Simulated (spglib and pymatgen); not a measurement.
```yaml
crystal:
  lattice:
    - [1.82518, 1.05377, 9.94446]
    - [-1.82518, 1.05377, 9.94446]
    - [0.00000, -2.10754, 9.94446]
  atoms:
    - { symbol: Ti, position: [0.62216, 0.62216, 0.62216] }
    - { symbol: Ti, position: [0.37784, 0.37784, 0.37784] }
    - { symbol: Te, position: [0.22825, 0.22825, 0.22825] }
    - { symbol: Te, position: [0.77175, 0.77175, 0.77175] }
    - { symbol: P, position: [0.00000, 0.00000, 0.00000] }
```

Q: Compute the reciprocal basis b1, b2, b3 (a_i·b_j = 2π δ_ij).

A: rows in 1/Å:
```
 1.7213   0.9938   0.2106
-1.7213   0.9938   0.2106
 0.0000  -1.9875   0.2106
```

Zone volume 2.162 Å⁻³.

Q: How many irreducible k-points remain of a Γ-centred 7×7×7 mesh, with time reversal?

A: 44 of 343.

The structure is the DFT-relaxed one (GGA, GGA+U or r2SCAN) of Materials Project entry mp-12527. (spglib and pymatgen; tolerance 0.01 Å.)
